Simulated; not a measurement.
An input for the program (TeMoO (2H monolayer (Janus))):

```yaml
crystal:
  lattice:
    - [3.150544193, 0.0, 0.0]
    - [-1.5752720965, 2.7284513069, 0.0]
    - [0.0, 0.0, 41.2]
  atoms:
    - { symbol: Mo, position: [0.3333333333, 0.6666666667, 0.5112183005] }
    - { symbol: O, position: [0.6666666667, 0.3333333333, 0.5363878833] }
    - { symbol: Te, position: [0.6666666667, 0.3333333333, 0.4636121167] }
  periodic: [true, true, false]
kpoints:
  mp_grid: { grid: [3, 3, 1] }
hamiltonian:
  xc: pbesol
  pseudopotentials: { kind: paw, paw: { folder: soft_1 }, xc_functional: pbe }
scf:
  occupations: { method: fixed }
gw:
  n_empty_bands: 319
  ecut_chi: 54.0
  qp_bands: [v2, c2]
  qp_kpoints: band_edges
  screening: { model: contour_deformation }
```

```sh
dft run input.yaml --threads 8 --pin off --max-ram 17510MiB --backend cpu --events-out ev --progress --plain --runs-dir out
```

Q: How long will it take on 8 threads of Arm Neoverse V1, shared host, and how much memory?

It took 30 s; on shared hardware allow 15 s to 60 s. Peak host memory was 2.3 GiB. The sizes that set the cost: 6869 plane waves a state, 3 irreducible k points, 337 bands summed, 283 plane waves in the screening and 14 SCF cycles.

The screening grows as filled bands × empty bands × pairs of k points, times the square of the screening basis for the matrix.

[Paths, hosts, dates, memory and timing lines, banners, echoed tables and standing remarks are left out of the program output.]

[Logs are printed without paths, hosts, clocks, repeated set-up lines and the standing remarks that a program may print on its own settings, such as how far it seeks lower states.]

[Runs of the session that timed out or met a known fault of the program may be left out.]

[Cells called generated may have been cut or substituted from an entry of the Crystallography Open Database or the Materials Project.]

[Hosts, paths, dates, database ids (printed as entryN), source tags and the programs' standing remarks are cut or masked in the printed files.]
